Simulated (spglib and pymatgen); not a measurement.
Space group C2/c (No. 15); a = 11.2492 Å, b = 12.0868 Å, c = 5.8198 Å, α = 90.00°, β = 118.04°, γ = 90.00°

| atom | site | symmetry | x | y | z |
|---|---|---|---|---|---|
| Er | 8f | 1 | 0.2298 | 0.3605 | 0.2348 |
| Ge | 8f | 1 | 0.1696 | 0.0951 | 0.1680 |
| Ge | 4e | 2 | 0.0000 | 0.2074 | 0.7500 |
| Ge | 4e | 2 | 0.0000 | 0.4875 | 0.2500 |
| Ge | 4e | 2 | 0.0000 | 0.2216 | 0.2500 |
| Rh | 4e | 2 | 0.0000 | 0.0021 | 0.7500 |
| Rh | 8f | 1 | 0.0975 | 0.6423 | 0.1241 |

Question: Generate every atomic position in the conventional cell.

Answer: 40 atoms, in fractional coordinates:

```tsv
atom	x	y	z
Er	0.2298	0.3605	0.2348
Er	0.2298	0.6395	0.7348
Er	0.2702	0.1395	0.7652
Er	0.2702	0.8605	0.2652
Er	0.7298	0.1395	0.7348
Er	0.7298	0.8605	0.2348
Er	0.7702	0.3605	0.2652
Er	0.7702	0.6395	0.7652
Ge	0.1696	0.0951	0.1680
Ge	0.1696	0.9049	0.6680
Ge	0.3304	0.4049	0.8320
Ge	0.3304	0.5951	0.3320
Ge	0.6696	0.4049	0.6680
Ge	0.6696	0.5951	0.1680
Ge	0.8304	0.0951	0.3320
Ge	0.8304	0.9049	0.8320
Ge	0.0000	0.2074	0.7500
Ge	0.0000	0.7926	0.2500
Ge	0.5000	0.2926	0.2500
Ge	0.5000	0.7074	0.7500
Ge	0.0000	0.4875	0.2500
Ge	0.0000	0.5125	0.7500
Ge	0.5000	0.0125	0.7500
Ge	0.5000	0.9875	0.2500
Ge	0.0000	0.2216	0.2500
Ge	0.0000	0.7784	0.7500
Ge	0.5000	0.2784	0.7500
Ge	0.5000	0.7216	0.2500
Rh	0.0000	0.0021	0.7500
Rh	0.0000	0.9979	0.2500
Rh	0.5000	0.4979	0.2500
Rh	0.5000	0.5021	0.7500
Rh	0.0975	0.3577	0.6241
Rh	0.0975	0.6423	0.1241
Rh	0.4025	0.1423	0.3759
Rh	0.4025	0.8577	0.8759
Rh	0.5975	0.1423	0.1241
Rh	0.5975	0.8577	0.6241
Rh	0.9025	0.3577	0.8759
Rh	0.9025	0.6423	0.3759
```

The structure is the DFT-relaxed one (GGA, GGA+U or r2SCAN) of Materials Project entry mp-984743. By spglib and pymatgen, symprec 0.01 Å.
